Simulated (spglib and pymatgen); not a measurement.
```cif
data_Cd3Pb3Yb3
_chemical_formula_sum 'Yb3 Cd3 Pb3'
_space_group_name_H-M_alt 'P-62m'
_space_group_IT_number 189
_space_group_name_Hall 'P -6 -2'
_cell_length_a 7.80257
_cell_length_b 7.80257
_cell_length_c 4.79311
_cell_angle_alpha 90.000
_cell_angle_beta 90.000
_cell_angle_gamma 120.000
loop_
_atom_site_label
_atom_site_type_symbol
_atom_site_symmetry_multiplicity
_atom_site_Wyckoff_symbol
_atom_site_fract_x
_atom_site_fract_y
_atom_site_fract_z
_atom_site_occupancy
Yb1 Yb 3 g 0.57377 0.57377 0.50000 1
Cd1 Cd 3 f 0.24962 0.24962 0.00000 1
Pb1 Pb 2 c 0.33333 0.66667 0.00000 1
Pb2 Pb 1 b 0.00000 0.00000 0.50000 1
```

**Question.** Decompose the zone-centre vibrations into irreducible representations and say which are IR or Raman active.

**Answer.** Point group -6m2, 9 atoms in the primitive cell, 27 modes. Γ = 2A1' + 2A2' + 7E' + A1'' + 4A2'' + 2E''. Acoustic: E' + A2''. IR active: 6E' + 3A2''. Raman active: 2A1' + 6E' + 2E''. Silent: 2A2' + A1''. (Labels as in phonopy's character tables, standard setting.)

Structure: Materials Project mp-1080127, relaxed with DFT. By spglib and pymatgen, symprec 0.01 Å.
